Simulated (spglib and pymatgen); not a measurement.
**HfGeTe structure problem**

```
CELL_PARAMETERS angstrom
      3.73305     0.00000     0.00000
      0.00000     3.73305     0.00000
      0.00000     0.00000    10.14498
ATOMIC_POSITIONS crystal
  Hf 0.00000 0.50000 0.79159
  Hf 0.50000 0.00000 0.20841
  Ge 0.00000 0.00000 0.00000
  Ge 0.50000 0.50000 0.00000
  Te 0.50000 0.00000 0.66020
  Te 0.00000 0.50000 0.33980
```

### Question
Give it as an XYZ file.

### Answer

```xyz
6
Lattice="3.7330 0.0000 0.0000 0.0000 3.7330 0.0000 0.0000 0.0000 10.1450" Properties=species:S:1:pos:R:3 pbc="T T T"
Hf     0.0000     1.8665     8.0307
Hf     1.8665     0.0000     2.1143
Ge     0.0000     0.0000     0.0000
Ge     1.8665     1.8665     0.0000
Te     1.8665     0.0000     6.6977
Te     0.0000     1.8665     3.4473
```

Structure: Materials Project mp-13964, relaxed with DFT. (spglib and pymatgen; tolerance 0.01 Å.)
